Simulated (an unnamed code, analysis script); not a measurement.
# Fixed-spin-moment curve of NbH

Is NbH magnetic, nearly magnetic or plainly paramagnetic? E(M) and M(B) tell.

Calculated with the unnamed code; PBE, PAW set soft_2.

### 1. Set-up

It takes space group Cmme (No. 67, orthorhombic). Conventional cell: a = 3.691 Å, b = 4.786 Å, c = 4.804 Å, α = 90.00°, β = 90.00°, γ = 90.00°. Nb has 4 H at 1.99 Å nearest. H has 2 H at 1.85 Å and 4 Nb at 1.99 Å nearest. Farther neighbours are not listed.

Structure file:

```cif
data_structure
_symmetry_space_group_name_H-M 'P 1'
_symmetry_Int_Tables_number 1
_cell_length_a 3.0221
_cell_length_b 3.0221
_cell_length_c 4.8042
_cell_angle_alpha 90.000
_cell_angle_beta 90.000
_cell_angle_gamma 104.729
_cell_volume 42.43
loop_
_atom_site_label
_atom_site_type_symbol
_atom_site_fract_x
_atom_site_fract_y
_atom_site_fract_z
_atom_site_occupancy
Nb1 Nb 0.75000 0.25000 0.26884 1
Nb2 Nb 0.25000 0.75000 0.73116 1
H3 H 0.25000 0.25000 0.00000 1
H4 H 0.75000 0.75000 0.00000 1
```

The cell comes from the Materials Project, a database of computed structures, and the real compound, where it exists, may take another one.

The cell of this run holds 4 atoms, 2 of them with a starting moment; values «a cell» refer to the cell of the run in question.

### 2. Starting state

The work starts on two spin channels, which tell the size of the moments.

File input.yaml:

```yaml
crystal:
  lattice:
    - [1.84536657, -2.39320053, 0.0]
    - [1.84536657, 2.39320053, 0.0]
    - [0.0, 0.0, 4.80422915]
  atoms:
    - { symbol: Nb, position: [0.75, 0.25, 0.26883888], spin: 1.0 }
    - { symbol: Nb, position: [0.25, 0.75, 0.73116112], spin: 1.0 }
    - { symbol: H, position: [0.25, 0.25, 0.0] }
    - { symbol: H, position: [0.75, 0.75, 0.0] }
magnetization:
  spin_polarized: true
kpoints:
  mp_grid: { grid: [9, 9, 6] }
hamiltonian:
  xc: pbe
scf:
  occupations: { method: fermi_dirac, width: 0.05 }
  max_iter: 120
  convergence: { dr2_threshold: 1.0e-08 }
output:
  write_density: true
  write_potential: true
  elf: true
  volumetric_format: npy
```

Run with:

```
dft run input.yaml --threads 1 --pin off --max-ram 2048MiB --backend cpu --events-out ev --progress --plain --runs-dir out
```

Numbers of over 12 decimals in the logs are rounded to 6 here.

The log of the run:

```text
Engine: dft, aarch64-unknown-linux-gnu
Pseudopotentials: kind: paw
Pseudopotential: Nb, paw, valence charge 13, recommended cutoff 420 eV (normal), Nb.paw
Pseudopotential: H, paw, valence charge 1, recommended cutoff 420 eV (normal), H.paw
Functional definition: PBE
  parameter kappa = 0.804
  parameter beta = 0.066725
  exchange = pbe_x(kappa = kappa, mu = beta*pi^2/3)
  correlation = pbe_c(beta = beta)
Crystal: 4 atoms, lattice volume = 42.434 Å³
Basis set: ecut = 420 eV, 801 PW (Γ)
Bands: 19, of which v1, the nominal top of the filled ones, is band 14 counted from 1 (13 counted from 0)
Symmetry: 8 space group operations
Space group: Cmme (ITA 67), of the structure as read, at distance tolerance 3.5e-5 Å
Magnetic group: BNS 67.501 (UNI 599), of the structure as read, at distance tolerance 3.5e-5 Å
k-points: 100 of 486
Non-local potential: Nb, projectors of the file, l = 0: 3, l = 1: 2, l = 2: 2, l = 3: 1
Non-local potential: H, projectors of the file, l = 0: 2, l = 1: 1
PAW form: soft (Blöchl's): semilocal exchange-correlation on the pseudo side does not see the compensation charge
PAW one-centre angular grid: Nb, 590 points (default); XC on 64 Gauss nodes
PAW one-centre angular grid: H, 110 points (default); XC on 64 Gauss nodes
Initial density: superposition of atomic densities (chi_scale 0.1, normalization cell)
Starting moments: Σ|m| = 2 μB on 2 of 4 sites
Initial wavefunctions: pseudopotential atomic-orbital guess
Functional: x = pbe(κ = 0.804, μ = 0.219515), c = pbe(β = 0.066725)
SCF iter   1: F=—  HF=-9138.426326 eV  |F-HF|=—  |Δ(HF+E_count)|=         —  Δρ=7.09e-2 (↑7.09e-2 ↓4.52e-2)  dr2=5.28e0  dr2_m=3.10e-1  M=0.163 μB ∫|m|=0.191 μB  β_m=0.30  ethr=3.10e-3  ⟨swp⟩=5.5  Hψ=15815  notcnv=0
Mixer restart at iter 1: flushing history
preconditioner: auto → Kerker (q_TF=auto, 2.546 Å⁻¹)  [metal: Δε(μ)=0.009 eV  Ē_g=6.121 eV  σ=0.050 eV  W_gap=0.05  n_scr=14 (ndim 8)  ℏωp=19.7 eV  f_vac=0.000  D(μ)=1.28/eV (n_scr^D=6)]
spin=Collinear: Kerker preconditioning applied to the charge; magnetization (m = ρ↑ − ρ↓) channel mixes plain (no charge-response kernel on spin).
SCF iter   2: F=—  HF=-9137.811541 eV  |F-HF|=—  |Δ(HF+E_count)|=   6.15e-1  Δρ=5.12e-2 (↑5.12e-2 ↓3.29e-2)  dr2=2.76e0  dr2_m=1.58e-1  M=0.127 μB ∫|m|=0.150 μB  β_m=0.65  ethr=3.10e-3  ⟨swp⟩=2.8  Hψ=7729  notcnv=0  defer=37
SCF iter   3: F=—  HF=-9136.940410 eV  |F-HF|=—  |Δ(HF+E_count)|=   8.71e-1  Δρ=5.65e-3 (↑5.65e-3 ↓5.47e-3)  dr2=2.56e-2  dr2_m=3.64e-4  M=0.010 μB ∫|m|=0.019 μB  β_m=0.82  ethr=3.10e-3  ⟨swp⟩=2.3  Hψ=7525  notcnv=0  defer=37
SCF iter   4: F=—  HF=-9136.975431 eV  |F-HF|=—  |Δ(HF+E_count)|=   3.50e-2  Δρ=1.03e-3 (↑1.03e-3 ↓9.44e-4)  dr2=1.79e-3  dr2_m=1.38e-5  M=0.002 μB ∫|m|=0.004 μB  β_m=0.90  ethr=9.13e-5  ⟨swp⟩=3.0  Hψ=8779  notcnv=0  defer=22
SCF iter   5: F=—  HF=-9136.975195 eV  |F-HF|=—  |Δ(HF+E_count)|=   2.36e-4  Δρ=1.75e-4 (↑1.62e-4 ↓1.75e-4)  dr2=7.12e-5  dr2_m=1.00e-6  M=-0.000 μB ∫|m|=0.001 μB  β_m=0.95  ethr=6.40e-6  ⟨swp⟩=2.4  Hψ=5479  notcnv=0  defer=22
SCF iter   6: F=—  HF=-9136.975189 eV  |F-HF|=—  |Δ(HF+E_count)|=   6.23e-6  Δρ=2.88e-5 (↑2.88e-5 ↓2.78e-5)  dr2=2.06e-6  dr2_m=8.32e-9  M=-0.000 μB ∫|m|=0.000 μB  β_m=0.97  ethr=2.54e-7  ⟨swp⟩=2.0  Hψ=4825  notcnv=0  defer=22
SCF iter   7: F=—  HF=-9136.975189 eV  |F-HF|=—  |Δ(HF+E_count)|=   4.12e-7  Δρ=6.36e-6 (↑5.63e-6 ↓6.36e-6)  dr2=7.68e-8  dr2_m=2.20e-10  M=0.000 μB ∫|m|=0.000 μB  β_m=0.99  ethr=7.37e-9  ⟨swp⟩=2.0  Hψ=4797  notcnv=0  defer=22
SCF iter   8: F=—  HF=-9136.975189 eV  |F-HF|=—  |Δ(HF+E_count)|=   9.06e-9  Δρ=1.35e-6 (↑1.25e-6 ↓1.35e-6)  dr2=1.87e-9  dr2_m=1.95e-11  M=0.000 μB ∫|m|=0.000 μB  β_m=0.99  ethr=2.74e-10  ⟨swp⟩=2.1  Hψ=5216  notcnv=0  defer=22
SCF iter   9: F=-9136.975189 eV  HF=-9136.975189 eV  |F-HF|=1.46e-11  |Δ(HF+E_count)|=  6.66e-10  Δρ=2.32e-7 (↑2.23e-7 ↓2.32e-7)  dr2=5.35e-11  dr2_m=2.66e-13  M=-0.000 μB ∫|m|=0.000 μB  ethr=6.68e-12  ⟨swp⟩=1.5  Hψ=11519  notcnv=0
SCF 1 converged in 9 iterations: F = -9136.975189 eV  dr2 = 5.35e-11
  greatest PAW one-centre occupation: 0.998 electrons in one spin orbital (limit 2), on the Nb atom at site 1 (counted from 0), in its partial waves of l = 0
the search or the solves at the SCF's close seem to have found levels that the self-consistency loop had missed (the run counts 1). By its estimate they hold under 1e-12 electrons; where the run keeps them, the occupations were computed again with them
WARN: the starting moments were not kept: the SCF closed with an absolute magnetisation of 5.6e-7 μB, where they sum to 2 μB in size (2 sites). That is at most 0.1 of that sum. Measured as dr2_m measures the in/out step, that magnetisation stands 3.3e-14 eV from none, at or under the dr2_threshold of 1.0e-8 eV: it is no larger than a step whose dr2_m would equal this threshold. The system may hold no moment; this SCF [...]
SCF converged after 9 iterations
Magnetization: -0.0000 μB (14.0000 up, 14.0000 down)
Absolute magnetization: 0.0000 μB (∫|ρ↑−ρ↓|, with the PAW one-centre terms)
Spin contamination: 0.0000 ħ² per cell (⟨S²⟩ above its minimum at these occupations)
Per-site moments (μB) at R_I (Å): [(5.235128117345861e-8, 0.819966), (5.2351281196172536e-8, 0.819966), (-4.0466924783794874e-8, 0.761214), (-4.046692480257294e-8, 0.761214)]
Free energy (F): -9136.975189 eV
Harris-Foulkes:  -9136.975189 eV  (|F-HF|=1.46e-11)
Internal energy: -9136.964491 eV  (E = F + TS)
E sigma→0 (E₀):  -9136.969840 eV
Entropy (-TS):   -0.010698 eV (-2.674 meV/atom)
Fermi energy:    16.059084 eV
--- Per-component energies (eV) ---
  E_band       = -185.788008
  E_kinetic    = 815.709109
  E_local      = -1513.555487  (includes V_loc(G=0)·N_el)
  E_nonlocal   = 240.493130
  E_hartree    = 468.496662
  E_xc         = -369.716333
  E_vxc        = -450.096780  (∫ρ·V_xc dr)
  E_paw        = -6147.113017  (= ΣΔE_a)
  E_vpaw       = -215.328765  (= ΣTr[D̂ρ^β])
  E_aug_tail   = -0.002535  (compensation charges beyond the density's cutoff)
  E_ewald      = -2631.276019
  E_smearing   = -0.010698  (= −TS)
  E_closure    = 0.000000  (closes the sum)
  Σ components = -9136.975189   (vs F -9136.975189, Δ=0.00e0)
--- Band table (eV; the first three rows and the last of 200) ---
  k-point 0 ↑: bands = [... 10 lower, 11.9896, 14.4976, 15.2149, 15.2925, 16.4248, 17.1002, 18.6728, 18.7008, ... 1 higher]
  k-point 1 ↑: bands = [... 10 lower, 11.9540, 14.2298, 14.9414, 15.4459, 16.4220, 17.1506, 18.4234, 18.5074, ... 1 higher]
  k-point 2 ↑: bands = [... 10 lower, 11.7302, 13.9496, 14.2937, 16.1166, 16.3145, 17.3076, 18.0949, 18.1223, ... 1 higher]
  k-point 99 ↓: bands = [... 10 lower, 13.0757, 13.1115, 13.9205, 15.2738, 16.2529, 17.0126, 19.7851, 20.0199, ... 1 higher]
```

Run time: 8.7 s. Hardware: 1 thread of Arm Neoverse V2, shared host; peak memory 0.38 GiB.

The column dr2 measures how far the density is from self-consistency, as an energy; F and HF (Harris–Foulkes) agree once it is small.

The spin moment in the atom's sphere vanishes on all atoms.

Tables count atoms from 1; parts of the log count from 0.

The run ends non-magnetic, with a net moment of 0 μB a cell. The run left the order that was typed.

Valence density in the ab plane of the conventional cell at fractional z = 0.000, with atoms of H within 0.2 Å of it. It is the smooth field of the valence electrons, not physical close to the nuclei.

Ten even steps from '0' (0.2 e/Å³) to '9' (1.6 e/Å³), each cell a mean:
```
01376200137620
00122100012210
00000000000000
00000000000000
00000000000000
00000000000000
00111000011100
00254100025410
01498200149820
01376200137620
00122100012210
00000000000000
00000000000000
00000000000000
00000000000000
00111000011100
00254100025410
01498200149820
```
Columns run along a (3.7 Å), rows up along b (4.8 Å), edges of the conventional cell, whose origin can differ from the input's. Atoms in or near the plane, at fractional coordinates: H at (0.25, 0.00), H at (0.75, 0.50), H at (0.25, 0.50), H at (0.75, 0.00).

ELF in the ab plane of the conventional cell at fractional z = 0.000, with atoms of H within 0.2 Å of it. It is the smooth field of the valence electrons, not physical close to the nuclei.

Ten even steps from '_' (0.15) to '@' (0.99), each cell a mean:
```
..==%%@@@@##--..==%%@@@@##--
__::**%%##++..__::**%%##++..
__..--====::____..--====::__
____......________......____
____......________......____
____::--::..______::--::..__
__::++##**--..__::++##**--..
..==%%@@@@**::..==%%@@@@**::
..++@@@@@@%%--..++@@@@@@%%--
..==%%@@@@##--..==%%@@@@##--
__::**%%##++..__::**%%##++..
__..--====::____..--====::__
____......________......____
____......________......____
____::--::..______::--::..__
__::++##**--..__::++##**--..
..==%%@@@@**::..==%%@@@@**::
..++@@@@@@%%--..++@@@@@@%%--
```
Columns run along a (3.7 Å), rows up along b (4.8 Å), edges of the conventional cell, whose origin can differ from the input's. Atoms in or near the plane, at fractional coordinates: H at (0.25, 0.00), H at (0.75, 0.50), H at (0.25, 0.50), H at (0.75, 0.00).

### 3. Without spin

The state without spin is the zero of E(M).

input.yaml, the sections that differ from step 2:

```yaml
crystal:
  lattice:
    - [1.84536657, -2.39320053, 0.0]
    - [1.84536657, 2.39320053, 0.0]
    - [0.0, 0.0, 4.80422915]
  atoms:
    - { symbol: Nb, position: [0.75, 0.25, 0.26883888] }
    - { symbol: Nb, position: [0.25, 0.75, 0.73116112] }
    - { symbol: H, position: [0.25, 0.25, 0.0] }
    - { symbol: H, position: [0.75, 0.75, 0.0] }
basis:
  ecutwfc: 420.0
output:
  eigenvalues: true
# kpoints, hamiltonian, scf: as in step 2
# magnetization: removed
```

The log of the run:

```text
[...]
Crystal: 4 atoms, lattice volume = 42.434 Å³
Basis set: ecut = 420 eV, 801 PW (Γ)
Bands: 18, of which v1, the nominal top of the filled ones, is band 14 counted from 1 (13 counted from 0)
Symmetry: 8 space group operations
[...]
k-points: 100 of 486
[...]
SCF iter   1: F=—  HF=-9136.977309 eV  |F-HF|=—  |Δ(HF+E_count)|=         —  Δρ=5.39e-3  dr2=1.55e-2  ethr=1.77e-3  ⟨swp⟩=5.5  Hψ=7856  notcnv=0
[...]
SCF iter   6: F=-9136.975189 eV  HF=-9136.975189 eV  |F-HF|=7.97e-10  |Δ(HF+E_count)|=   1.98e-8  Δρ=2.82e-6  dr2=3.22e-9  ethr=3.57e-11  ⟨swp⟩=4.0  Hψ=5737  notcnv=0
SCF 1 converged in 6 iterations: F = -9136.975189 eV  dr2 = 3.22e-9
[...]
SCF converged after 6 iterations
Free energy (F): -9136.975189 eV
[...]
Internal energy: -9136.964491 eV  (E = F + TS)
E sigma→0 (E₀):  -9136.969840 eV
Entropy (-TS):   -0.010698 eV (-2.674 meV/atom)
Fermi energy:    16.059078 eV
[...]
--- Band table (eV; the first three rows and the last of 100) ---
  k-point 0: bands = [... 10 lower, 11.9896, 14.4976, 15.2149, 15.2925, 16.4247, 17.1002, 18.6728, 18.7008]
  k-point 1: bands = [... 10 lower, 11.9540, 14.2298, 14.9414, 15.4459, 16.4220, 17.1506, 18.4234, 18.5074]
  k-point 2: bands = [... 10 lower, 11.7302, 13.9496, 14.2937, 16.1166, 16.3145, 17.3075, 18.0949, 18.1223]
  k-point 99: bands = [... 10 lower, 13.0757, 13.1115, 13.9205, 15.2738, 16.2529, 17.0126, 19.7851, 20.0199]
```

The job ended after 2.3 s (1 thread; peak memory 0.32 GiB).

### 4. Total moment fixed at 0.164 μB

Two Fermi levels, one a spin, hold the total moment exactly, which reaches states that a free run would leave.

input.yaml, the sections that differ from step 3:

```yaml
crystal:
  lattice:
    - [1.84536657, -2.39320053, 0.0]
    - [1.84536657, 2.39320053, 0.0]
    - [0.0, 0.0, 4.80422915]
  atoms:
    - { symbol: Nb, position: [0.75, 0.25, 0.26883888], spin: 0.082 }
    - { symbol: Nb, position: [0.25, 0.75, 0.73116112], spin: 0.082 }
    - { symbol: H, position: [0.25, 0.25, 0.0] }
    - { symbol: H, position: [0.75, 0.75, 0.0] }
magnetization:
  spin_polarized: true
  initial_magnetization: 0.164
  spin_locking: { lock_magnetization: hard }
# kpoints, hamiltonian, scf, basis: as in step 3
# output: removed
```

The log of the run:

```text
[...]
Crystal: 4 atoms, lattice volume = 42.434 Å³
Basis set: ecut = 420 eV, 801 PW (Γ)
Bands: 19, of which v1, the nominal top of the filled ones, is band 14 counted from 1 (13 counted from 0)
Symmetry: 8 space group operations
[...]
k-points: 100 of 486
[...]
Starting moments: Σ|m| = 0.164 μB on 2 of 4 sites
[...]
SCF iter   1: F=—  HF=-9138.385582 eV  |F-HF|=—  |Δ(HF+E_count)|=         —  Δρ=5.26e-2 (↑5.26e-2 ↓5.21e-2)  dr2=5.29e0  dr2_m=1.11e-4  M=0.164 μB ∫|m|=0.164 μB  β_m=0.30  ethr=3.10e-3  ⟨swp⟩=5.5  Hψ=15811  notcnv=0
[...]
SCF iter   8: F=-9136.966216 eV  HF=-9136.966216 eV  |F-HF|=1.55e-10  |Δ(HF+E_count)|=   2.39e-9  Δρ=1.09e-6 (↑1.09e-6 ↓1.06e-6)  dr2=1.29e-9  dr2_m=1.05e-12  M=0.164 μB ∫|m|=0.164 μB  ethr=3.57e-11  ⟨swp⟩=1.2  Hψ=10533  notcnv=0
SCF 1 converged in 8 iterations: F = -9136.966216 eV  dr2 = 1.29e-9
[...]
SCF converged after 8 iterations
Stability checked in part: among states of this total moment the steps that led to this state did not find it unstable. No probe was made; neither looks for a lower state of another moment (fixed_total_moment; see scf.lower_state_search)
Magnetization: 0.1640 μB (14.0820 up, 13.9180 down)
Absolute magnetization: 0.1640 μB (∫|ρ↑−ρ↓|, with the PAW one-centre terms)
[...]
Per-site moments (μB) at R_I (Å): [(0.033093, 0.819966), (0.033093, 0.819966), (0.00310938, 0.761214), (0.00310938, 0.761214)]
Free energy (F): -9136.966216 eV
[...]
Internal energy: -9136.956405 eV  (E = F + TS)
E sigma→0 (E₀):  -9136.961310 eV
Entropy (-TS):   -0.009811 eV (-2.453 meV/atom)
Fermi energy:    16.012586 (↑ 16.134966, ↓ 15.890206) eV
[...]
```

Run time: 6.3 s. Hardware: 1 thread; peak memory 0.37 GiB.

The energy is 8.97 meV from the state without spin, and the largest site carries 0.0331 μB.

### 5. Total moment fixed at 0.327 μB

input.yaml, the sections that differ from step 4:

```yaml
crystal:
  lattice:
    - [1.84536657, -2.39320053, 0.0]
    - [1.84536657, 2.39320053, 0.0]
    - [0.0, 0.0, 4.80422915]
  atoms:
    - { symbol: Nb, position: [0.75, 0.25, 0.26883888], spin: 0.1635 }
    - { symbol: Nb, position: [0.25, 0.75, 0.73116112], spin: 0.1635 }
    - { symbol: H, position: [0.25, 0.25, 0.0] }
    - { symbol: H, position: [0.75, 0.75, 0.0] }
magnetization:
  spin_polarized: true
  initial_magnetization: 0.327
  spin_locking: { lock_magnetization: hard }
# kpoints, hamiltonian, scf, basis: as in step 4
```

The log of the run:

```text
[...]
Crystal: 4 atoms, lattice volume = 42.434 Å³
Basis set: ecut = 420 eV, 801 PW (Γ)
Bands: 19, of which v1, the nominal top of the filled ones, is band 14 counted from 1 (13 counted from 0)
Symmetry: 8 space group operations
[...]
k-points: 100 of 486
[...]
Starting moments: Σ|m| = 0.327 μB on 2 of 4 sites
[...]
Absolute magnetization: 0.3270 μB (∫|ρ↑−ρ↓|, with the PAW one-centre terms)
[...]
Per-site moments (μB) at R_I (Å): [(0.065207, 0.819966), (0.065207, 0.819966), (0.00633803, 0.761214), (0.00633803, 0.761214)]
Free energy (F): -9136.936424 eV
[...]
Internal energy: -9136.925400 eV  (E = F + TS)
E sigma→0 (E₀):  -9136.930912 eV
Entropy (-TS):   -0.011024 eV (-2.756 meV/atom)
Fermi energy:    15.961467 (↑ 16.195936, ↓ 15.726997) eV
[...]
[key lines of the parts left out:]
SCF converged after 8 iterations
Magnetization: 0.3270 μB (14.1635 up, 13.8365 down)
```

Run time: 6.3 s. Hardware: 1 thread; peak memory 0.37 GiB.

The energy is 38.8 meV from the state without spin, and the largest site carries 0.0652 μB.

### 6. Total moment fixed at 1.145 μB

input.yaml, the sections that differ from step 5:

```yaml
crystal:
  lattice:
    - [1.84536657, -2.39320053, 0.0]
    - [1.84536657, 2.39320053, 0.0]
    - [0.0, 0.0, 4.80422915]
  atoms:
    - { symbol: Nb, position: [0.75, 0.25, 0.26883888], spin: 0.5725 }
    - { symbol: Nb, position: [0.25, 0.75, 0.73116112], spin: 0.5725 }
    - { symbol: H, position: [0.25, 0.25, 0.0] }
    - { symbol: H, position: [0.75, 0.75, 0.0] }
magnetization:
  spin_polarized: true
  initial_magnetization: 1.145
  spin_locking: { lock_magnetization: hard }
# kpoints, hamiltonian, scf, basis: as in step 5
```

The log of the run:

```text
[...]
Crystal: 4 atoms, lattice volume = 42.434 Å³
Basis set: ecut = 420 eV, 801 PW (Γ)
Bands: 19, of which v1, the nominal top of the filled ones, is band 14 counted from 1 (13 counted from 0)
Symmetry: 8 space group operations
[...]
k-points: 100 of 486
[...]
Starting moments: Σ|m| = 1.145 μB on 2 of 4 sites
[...]
Absolute magnetization: 1.1455 μB (∫|ρ↑−ρ↓|, with the PAW one-centre terms)
[...]
Per-site moments (μB) at R_I (Å): [(0.227354, 0.819966), (0.227354, 0.819966), (0.019005, 0.761214), (0.019005, 0.761214)]
Free energy (F): -9136.568818 eV
[...]
Internal energy: -9136.548615 eV  (E = F + TS)
E sigma→0 (E₀):  -9136.558717 eV
Entropy (-TS):   -0.020204 eV (-5.051 meV/atom)
Fermi energy:    15.975096 (↑ 16.573077, ↓ 15.377114) eV
[...]
[key lines of the parts left out:]
SCF converged after 8 iterations
Magnetization: 1.1450 μB (14.5725 up, 13.4275 down)
```

It took 6.3 s on 1 thread; peak memory 0.37 GiB.

The energy is 406 meV from the state without spin, and the largest site carries 0.227 μB.

### 7. Total moment fixed at 1.8 μB

input.yaml, the sections that differ from step 6:

```yaml
crystal:
  lattice:
    - [1.84536657, -2.39320053, 0.0]
    - [1.84536657, 2.39320053, 0.0]
    - [0.0, 0.0, 4.80422915]
  atoms:
    - { symbol: Nb, position: [0.75, 0.25, 0.26883888], spin: 0.9 }
    - { symbol: Nb, position: [0.25, 0.75, 0.73116112], spin: 0.9 }
    - { symbol: H, position: [0.25, 0.25, 0.0] }
    - { symbol: H, position: [0.75, 0.75, 0.0] }
magnetization:
  spin_polarized: true
  initial_magnetization: 1.8
  spin_locking: { lock_magnetization: hard }
# kpoints, hamiltonian, scf, basis: as in step 6
```

The log of the run:

```text
[...]
Crystal: 4 atoms, lattice volume = 42.434 Å³
Basis set: ecut = 420 eV, 801 PW (Γ)
Bands: 19, of which v1, the nominal top of the filled ones, is band 14 counted from 1 (13 counted from 0)
Symmetry: 8 space group operations
[...]
k-points: 100 of 486
[...]
Starting moments: Σ|m| = 1.8 μB on 2 of 4 sites
[...]
Absolute magnetization: 1.8009 μB (∫|ρ↑−ρ↓|, with the PAW one-centre terms)
[...]
Per-site moments (μB) at R_I (Å): [(0.352926, 0.819966), (0.352926, 0.819966), (0.028071, 0.761214), (0.028071, 0.761214)]
Free energy (F): -9136.127769 eV
[...]
Internal energy: -9136.105165 eV  (E = F + TS)
E sigma→0 (E₀):  -9136.116467 eV
Entropy (-TS):   -0.022604 eV (-5.651 meV/atom)
Fermi energy:    16.012663 (↑ 16.756162, ↓ 15.269164) eV
[...]
[key lines of the parts left out:]
SCF converged after 8 iterations
Magnetization: 1.8000 μB (14.9000 up, 13.1000 down)
```

Run time: 6.3 s. Hardware: 1 thread; peak memory 0.37 GiB.

The energy is 847 meV from the state without spin, and the largest site carries 0.353 μB.

The other 7 runs of this kind were made alike; their results stand in the table below.

[end of part 1 of 2]

[Logs and program files are shortened in this print: banners, set-up blocks, solver, clock and traceback lines can be left out without a mark of their own.]

[Logs are printed without paths, hosts, clocks, repeated set-up lines and the standing remarks that a program may print on its own settings, such as how far it seeks lower states.]

[Hosts, paths, dates, database ids (printed as entryN), source tags and the programs' standing remarks are cut or masked in the printed files.]
